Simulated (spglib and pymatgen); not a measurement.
Space group P6₃/m (No. 176); a = b = 8.778 Å, c = 4.485 Å, α = β = 90.00°, γ = 120.00°

| atom | site | symmetry | x | y | z |
|---|---|---|---|---|---|
| Na | 2c | -6.. | 0.3333 | 0.6667 | 0.2500 |
| Mo | 6h | m.. | 0.1476 | 0.1911 | 0.2500 |
| Se | 6h | m.. | 0.3814 | 0.0864 | 0.2500 |

In the conventional cell, repeated periodically, the Mo atom at (0.1476, 0.1911, 0.2500) of the first cell is replaced by Sc; no atom relaxes.

Q: What space group results, and how do the sites split?

A: Monoclinic, point group m (order 2, from 12), Pearson symbol mP14. Geometry alone; nothing is said of energy. Sites in one of the equivalent settings:

Space group Pm (No. 6); a = c = 8.778 Å, b = 4.485 Å, α = γ = 90.00°, β = 120.00°

```tsv
atom	site	symmetry	x	y	z
Na	1b	m	0.3333	0.5000	0.6667
Na	1a	m	0.6667	0.0000	0.3333
Sc	1b	m	0.1476	0.5000	0.1911
Mo	1a	m	0.8524	0.0000	0.8089
Mo	1a	m	0.9565	0.0000	0.1476
Mo	1b	m	0.0435	0.5000	0.8524
Mo	1b	m	0.8089	0.5000	0.9565
Mo	1a	m	0.1911	0.0000	0.0435
Se	1b	m	0.9136	0.5000	0.2950
Se	1a	m	0.0864	0.0000	0.7050
Se	1a	m	0.6186	0.0000	0.9136
Se	1b	m	0.3814	0.5000	0.0864
Se	1b	m	0.7050	0.5000	0.6186
Se	1a	m	0.2950	0.0000	0.3814
```

The structure is the DFT-relaxed one (GGA, GGA+U or r2SCAN) of Materials Project entry mp-1186069. By spglib and pymatgen, symprec 0.01 Å.
